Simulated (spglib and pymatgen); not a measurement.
```
Ba3SrEr2(MoO6)2
1.0
    5.94562     0.00000     0.00000
    2.91545     5.19131     0.00000
    2.84229     1.67036     9.77487
Ba Sr Er Mo O
3 1 2 2 12
Direct
  0.37460   0.37530   0.87590
  0.87500   0.87530   0.37420
  0.12550   0.12410   0.62510
  0.62480   0.62580   0.12470
  0.99980   0.99950   0.00080
  0.50030   0.50060   0.49910
  0.74940   0.74980   0.75110
  0.25090   0.25000   0.24890
  0.86450   0.86480   0.86980
  0.36660   0.36830   0.36510
  0.63470   0.63330   0.63260
  0.13420   0.13360   0.13260
  0.65680   0.09950   0.62120
  0.16340   0.60050   0.12080
  0.84030   0.40310   0.88300
  0.34260   0.89950   0.37820
  0.11730   0.60210   0.63950
  0.61840   0.09710   0.13880
  0.38230   0.89740   0.86180
  0.87880   0.40050   0.35700
```

Q: Give the reciprocal lattice vectors (with 2π) and the volume of the Brillouin zone.

A: rows in 1/Å:
```
 1.0568  -0.5935  -0.2059
 0.0000   1.2103  -0.2068
 0.0000   0.0000   0.6428
```

Zone volume 0.8222 Å⁻³.

Q: Reduce the Γ-centred 10×10×6 Monkhorst–Pack mesh by symmetry and time reversal: how many points are left?

A: 304 of 600.

Structure: Materials Project mp-1228234, relaxed with DFT. Analysis: spglib and pymatgen, 0.01 Å.
